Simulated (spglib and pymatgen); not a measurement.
# BaYZn₃GaO₇: a form to analyse

An unreduced description of a crystal follows.

```
BaYZn3GaO7
1.0
   -2.86868     4.73266    10.89852
   -8.50459     3.60630     8.00447
   -4.17996    -4.14478     2.59932
Ba Ga O Y Zn
2 2 14 2 6
Direct
  0.78357   0.47467   0.27294
  0.11690   0.64134   0.43961
  0.45023   0.38413   0.03014
  0.45023   0.88413   0.53014
  0.94490   0.08570   0.33925
  0.94490   0.08570   0.82324
  0.76842   0.50913   0.74605
  0.43956   0.09103   0.82858
  0.95557   0.57503   0.82858
  0.29114   0.98640   0.26878
  0.46091   0.56969   0.33925
  0.60932   0.16822   0.40514
  0.60932   0.16822   0.92787
  0.45023   0.06582   0.34845
  0.45023   0.56582   0.84845
  0.13205   0.64549   0.92787
  0.29114   0.98640   0.74605
  0.95557   0.57503   0.34458
  0.78357   0.11797   0.62964
  0.11690   0.28464   0.79631
  0.62086   0.96354   0.62136
  0.62086   0.96354   0.10947
  0.10897   0.47543   0.10947
  0.27960   0.80480   0.43884
  0.27960   0.80480   0.95073
  0.79150   0.29291   0.95073
```

Question: Determine the space group and list the independent atoms.

Answer: Hexagonal, point group 6mm, Pearson symbol hP26; the primitive cell holds 26 atoms. Sites, in one of the equivalent choices of origin:

Space group P6₃mc (No. 186); a = 6.435 Å, b = 6.435 Å, c = 10.392 Å, α = 90.00°, β = 90.00°, γ = 120.00°

```json
[
 {"atom": "Ba", "site": "2b", "symmetry": "3m.", "x": "0.3333", "y": "0.6667", "z": "0.4910"},
 {"atom": "Y", "site": "2b", "symmetry": "3m.", "x": "0.3333", "y": "0.6667", "z": "0.1343"},
 {"atom": "Zn", "site": "6c", "symmetry": ".m.", "x": "0.3413", "y": "0.1706", "z": "0.3171"},
 {"atom": "Ga", "site": "2a", "symmetry": "3m.", "x": "0.0000", "y": "0.0000", "z": "0.0671"},
 {"atom": "O", "site": "6c", "symmetry": ".m.", "x": "0.0107", "y": "0.5053", "z": "0.2633"},
 {"atom": "O", "site": "2a", "symmetry": "3m.", "x": "0.0000", "y": "0.0000", "z": "0.2488"},
 {"atom": "O", "site": "6c", "symmetry": ".m.", "x": "0.1591", "y": "0.3182", "z": "0.0103"}
]
```

Coordinates from mp-1192369 of the Materials Project (computed, not measured). (spglib and pymatgen; tolerance 0.01 Å.)
